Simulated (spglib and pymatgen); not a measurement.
Ba$_{3}$As$_{14}$: monoclinic, a = 6.9095 Å, b = 13.8420 Å, c = 12.4329 Å, α = 90.00°, β = 123.35°, γ = 90.00°.

Task: Give the spacings of the planes (-1 2 2) and (011) and the angle between them.

Result: d(-1 2 2) = 4.415 Å, d(011) = 8.307 Å, angle between normals 43.4°; both lie in the zone [0 1 -1].

Task: Give the spacings of the planes (-2 3 2) and (3 -1 1) and the angle between them.

Result: d(-2 3 2) = 2.765 Å, d(3 -1 1) = 1.716 Å, angle between normals 131.8°; both lie in the zone [5 8 -7].

Task: Give the spacings of the planes (132) and (2 -1 2) and the angle between them.

Result: d(132) = 2.576 Å, d(2 -1 2) = 2.060 Å, angle between normals 43.6°; both lie in the zone [8 2 -7].

The structure is the DFT-relaxed one (GGA, GGA+U or r2SCAN) of Materials Project entry mp-524. Worked out with spglib and pymatgen to 0.01 Å.
